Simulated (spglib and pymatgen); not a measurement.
Cs2PdCl4: a form to analyse

Space group Cmcm (No. 63); a = 10.6368 Å, b = 10.6335 Å, c = 9.3262 Å, α = β = γ = 90.00°

```json
[
 {"atom": "Cs", "site": "8g", "symmetry": "..m", "x": "0.2545", "y": "0.2489", "z": "0.2500"},
 {"atom": "Pd", "site": "4a", "symmetry": "2/m..", "x": "0.0000", "y": "0.0000", "z": "0.0000"},
 {"atom": "Cl", "site": "8f", "symmetry": "m..", "x": "0.0000", "y": "0.2183", "z": "0.0060"},
 {"atom": "Cl", "site": "8e", "symmetry": "2..", "x": "0.2183", "y": "0.0000", "z": "0.0000"}
]
```

Task: With the formal charges Cs +1, Pd +2, Cl -1, give the electrostatic site potentials and the Ewald energy per formula unit.

Result: Ewald energy -40.72 eV per Cs2PdCl4 (-3929 kJ/mol). Potentials: Cs (8g) -7.20 V, Pd (4a) -15.75 V, Cl (8f) 8.89 V, Cl (8e) 8.89 V (zero of potential: the cell average). This is the point-charge term alone, without repulsion, polarisation or covalency.

Structure: Materials Project mp-30314, relaxed with DFT. Analysis: spglib and pymatgen, 0.01 Å.
